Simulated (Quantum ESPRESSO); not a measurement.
What a tighter setting buys: conv_thr, BaAl2Te4 (P4/nbm, 14 atoms in the cell)

Cell: a = 8.6874 Å, b = 8.6874 Å, c = 6.7416 Å, α = 90.00°, β = 90.00°, γ = 90.00°.

Method of the run: PBEsol, GBRV 1.5 ultrasoft (PBESOL) pseudopotentials (plane waves; Quantum ESPRESSO).

Base settings: ecutwfc = 40 Ry; ecutrho = 200 Ry; occupations = fixed; potentials = {Ba: ba_pbesol_v1.uspp.F.UPF, Al: al_pbesol_v1.uspp.F.UPF, Te: te_pbesol_v1.uspp.F.UPF}; K_POINTS = automatic 4 4 5 0 0 0; nbnd = 42; conv_thr = 1e-08 Ry; mixing_beta = 0.7.

Misses are taken against the tightest run, 7.3e-14 Ry, which need not be fully converged itself.

The count of work is k-points × plane waves × bands × iterations; it is no time, and leaves out set-up, grids and terms that scale otherwise. Core times come from one kind of shared machine and are given to one figure; runs under 30 s give none.

The starting cell comes from a database of computed structures (which also holds hypothetical and non-ambient phases and stackings), without a prior relaxation at this level.

The runs (conv_thr): 0.0073 Ry | 0.00073 Ry | 7.3e-05 Ry | 7.3e-06 Ry | 7.3e-07 Ry | 7.3e-08 Ry | 1e-08 Ry | 7.3e-10 Ry | 7.3e-12 Ry | 7.3e-14 Ry.

**Question.** Which is the coarsest setting among those run that, with all tighter ones, holds the force on any atom within 0.05 eV/Å of the reference, and what does it save?

**Answer.** 7.3e-05 Ry, off by 0.021 eV/Å; its saving against the reference is no more than about a factor of 2 in time.

**Question.** Which is the coarsest setting among those run that, with all tighter ones, holds the force on any atom within 0.005 eV/Å of the reference, and what does it save?

**Answer.** 7.3e-07 Ry, off by 0.0020 eV/Å; its saving against the reference is no more than about a factor of 2 in time.

**Question.** What does the step from 0.00073 Ry to 7.3e-10 Ry buy?

**Answer.** It takes the miss in the force on any atom from 0.071 to 0.0000 eV/Å, for 3.8 times the count of work and roughly 3 times the time.

| conv_thr | largest difference in the force on any atom (eV/Å) | count of work / reference | core time / reference (rough) |
|---|---|---|---|
| 0.0073 Ry | 0.071 | 0.17 | 0.3 |
| 0.00073 Ry | 0.071 | 0.17 | 0.3 |
| 7.3e-05 Ry | 0.021 | 0.26 | 0.5 |
| 7.3e-06 Ry | 0.008 | 0.35 | 0.5 |
| 7.3e-07 Ry | 0.002 | 0.43 | 0.6 |
| 7.3e-08 Ry | 0.001 | 0.52 | 0.6 |
| 1e-08 Ry | 0.001 | 0.52 | 0.7 |
| 7.3e-10 Ry | 0.000 | 0.65 | 0.8 |
| 7.3e-12 Ry | 0.000 | 0.83 | 1.0 |
| 7.3e-14 Ry | 0.000 | 1.0 | 1 |
